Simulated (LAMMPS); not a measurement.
Size series of Cu (fcc), shape icosahedron, heated in steps.

Level of theory: classical MD, pair style eam/alloy, file Cu_zhou.eam.alloy; code LAMMPS.

| atoms | energy above bulk (eV/atom) |
|---|---|
| 55 | 0.673 |
| 147 | 0.482 |
| 561 | 0.309 |
| 923 | 0.262 |

**Question.** Fit a straight line, y = a + b x^(-1/3), to these rows (x is the first column, y the second) and predict the run at x = 309.

**Answer.** Least squares gives a = -0.0019302 and b = 2.563. At x = 309 the fit predicts 0.377 eV/atom. The run itself gave 0.376 eV/atom, so the fit is 0.32 % high.

Caution (1 of the 5 runs): the potential energy dips on heating as the particle rearranges, so no melting point is read from it.
